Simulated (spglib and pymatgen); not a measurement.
## ZrPOs in Pnma

```cif
data_Os4P4Zr4
_chemical_formula_sum 'Zr4 P4 Os4'
_space_group_name_H-M_alt 'Pnma'
_space_group_IT_number 62
_space_group_name_Hall '-P 2ac 2n'
_cell_length_a 6.45845
_cell_length_b 3.91634
_cell_length_c 7.29936
_cell_angle_alpha 90.000
_cell_angle_beta 90.000
_cell_angle_gamma 90.000
loop_
_space_group_symop_operation_xyz
  'x, y, z'
  '-x, -y, -z'
  '-x+1/2, -y, z+1/2'
  'x+1/2, y, -z+1/2'
  'x+1/2, -y+1/2, -z+1/2'
  '-x+1/2, y+1/2, z+1/2'
  '-x, y+1/2, -z'
  'x, -y+1/2, z'
loop_
_atom_site_label
_atom_site_type_symbol
_atom_site_symmetry_multiplicity
_atom_site_Wyckoff_symbol
_atom_site_fract_x
_atom_site_fract_y
_atom_site_fract_z
_atom_site_occupancy
Zr1 Zr 4 c 0.01980 0.25000 0.82122 1
P1 P 4 c 0.27812 0.25000 0.12252 1
Os1 Os 4 c 0.15304 0.25000 0.43899 1
```

Problem. Do the factor-group analysis of the Γ-point phonons.

Solution. Point group mmm, 12 atoms in the primitive cell, 36 modes. Γ = 6Ag + 3B1g + 6B2g + 3B3g + 3Au + 6B1u + 3B2u + 6B3u. Acoustic: B1u + B2u + B3u. IR active: 5B1u + 2B2u + 5B3u. Raman active: 6Ag + 3B1g + 6B2g + 3B3g. Silent: 3Au. (Labels as in phonopy's character tables, standard setting.)

The structure is the DFT-relaxed one (GGA, GGA+U or r2SCAN) of Materials Project entry mp-1102976. (spglib and pymatgen; tolerance 0.01 Å.)
